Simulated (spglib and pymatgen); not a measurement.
Space group Pbcm (No. 57); a = 6.065 Å, b = 6.984 Å, c = 10.854 Å, α = β = γ = 90.00°

```csv
atom,site,symmetry,x,y,z
Dy,4c,2..,0.6096,0.2500,0.0000
Dy,4d,..m,0.1338,0.4713,0.2500
Si,4c,2..,0.1148,0.2500,0.0000
Se,4d,..m,0.4290,0.1305,0.2500
O,8e,1,0.2778,0.4314,0.0315
O,8e,1,0.0517,0.7398,0.1206
```

List the spots of the zero-order Laue zone for the beam along [1 -1 0].

one of each Friedel pair, out to 0.51 1/Å (kinematic intensities, thin crystal, no double diffraction; above 0.5 % of the strongest):

```tsv
hkl	g (1/Å)	d (Å)	I (%)
002	0.184	5.427	0.9
111	0.237	4.219	8.2
1 1 -1	0.237	4.219	8.2
112	0.286	3.500	4.9
1 1 -2	0.286	3.500	4.9
113	0.352	2.839	1.3
1 1 -3	0.352	2.839	1.3
004	0.369	2.714	100
220	0.437	2.290	8.8
221	0.446	2.240	2.5
2 2 -1	0.446	2.240	2.5
222	0.474	2.110	1.1
2 2 -2	0.474	2.110	1.1
115	0.510	1.962	5.4
1 1 -5	0.510	1.962	5.4
```

The structure is the DFT-relaxed one (GGA, GGA+U or r2SCAN) of Materials Project entry mp-18219. (spglib and pymatgen; tolerance 0.01 Å.)
